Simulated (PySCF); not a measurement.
Members of the series CXY, Y = H; each row names its spin state. Isolated molecules, 0 K electronic values unless said otherwise. One relaxed conformer stands for each flexible species; it need not be the lowest. Strings in code marks are SMILES.

These are PBE0-D3(BJ)/def2-TZVP run with PySCF values and carry that method's errors. 

A: X = H, multiplicity 3 (`[CH2]` (lower triplet))
B: X = chloro, multiplicity 3 (`[CH]Cl` (triplet; the order of the spin states depends on the level))
C: X = ethynyl, multiplicity 3 (`C(#C)[CH]` (lower triplet))
D: X = AlH2, multiplicity 3 (`[CH][AlH2]` (lower triplet))
E: X = hydroxy, multiplicity 3 (`[CH]O` (excited triplet; H–C–O–H torsion 102°))

Question: Pick the species with the lowest highest occupied spin orbital.

Answer: A (-7.17 eV); next is D (-7.03 eV).
